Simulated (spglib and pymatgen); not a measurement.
This cell was written in a non-standard basis with a shifted origin.

```
CELL_PARAMETERS angstrom
     -4.61562     0.75246     1.31278
      1.51287     2.21492     4.04955
     -3.04394     2.27888    -3.02236
ATOMIC_POSITIONS crystal
  Au 0.05161 0.44250 0.47876
  Er 0.30161 0.69250 0.97876
  Ni 0.67735 0.56528 0.22728
  Ni 0.17439 0.06824 0.73024
  Ni 0.67735 0.06824 0.73024
  Ni 0.67735 0.06824 0.22728
```

### Question
What is the symmetry of this crystal? Give space group, standard cell and sites.

### Answer
Cubic, point group -43m, Pearson symbol cF24; the primitive cell holds 6 atoms. Sites, in one of the equivalent choices of origin:

Space group F-43m (No. 216); a = b = c = 6.869 Å, α = β = γ = 90.00°

```
atom  site  symmetry       x       y       z
----  ----  --------  ------  ------  ------
Er      4d      -43m  0.7500  0.7500  0.7500
Ni     16e       .3m  0.1257  0.1257  0.1257
Au      4b      -43m  0.5000  0.5000  0.5000
```

Structure: Materials Project mp-1025001, relaxed with DFT. Worked out with spglib and pymatgen to 0.01 Å.
